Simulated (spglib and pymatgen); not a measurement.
Space group Imm2 (No. 44); a = 4.387 Å, b = 20.866 Å, c = 7.604 Å, α = β = γ = 90.00°

| atom | site | symmetry | x | y | z |
|---|---|---|---|---|---|
| Er | 2a | mm2 | 0.0000 | 0.0000 | 0.4650 |
| Er | 4d | m.. | 0.0000 | 0.3333 | 0.4649 |
| Er | 2b | mm2 | 0.5000 | 0.0000 | 0.0482 |
| Er | 4d | m.. | 0.0000 | 0.1670 | 0.5415 |
| Ge | 4d | m.. | 0.0000 | 0.0656 | 0.8466 |
| Ge | 4d | m.. | 0.0000 | 0.2356 | 0.1629 |
| Ge | 4d | m.. | 0.5000 | 0.0932 | 0.3458 |
| Pd | 4d | m.. | 0.0000 | 0.1045 | 0.1735 |
| Pd | 4d | m.. | 0.5000 | 0.2332 | 0.3336 |
| Pd | 4d | m.. | 0.0000 | 0.4283 | 0.1779 |

**Question.** List the spots of the zero-order Laue zone for the beam along [100].

**Answer.** one of each Friedel pair, out to 0.53 1/Å (kinematic intensities, thin crystal, no double diffraction; above 0.5 % of the strongest):

```
hkl     g (1/Å)  d (Å)  I (%)
------  -------  -----  -----
002       0.263  3.802    4.5
060       0.288  3.478    1.1
042       0.325  3.073    0.7
0 4 -2    0.325  3.073    0.7
062       0.390  2.566    100
0 6 -2    0.390  2.566    100
033       0.420  2.382     19
0 3 -3    0.420  2.382     19
091       0.451  2.218     52
0 9 -1    0.451  2.218     52
073       0.518  1.931    2.0
0 7 -3    0.518  1.931    2.0
004       0.526  1.901    1.2
024       0.535  1.870    0.8
0 2 -4    0.535  1.870    0.8
```

Structure: Materials Project mp-1106394, relaxed with DFT. By spglib and pymatgen, symprec 0.01 Å.
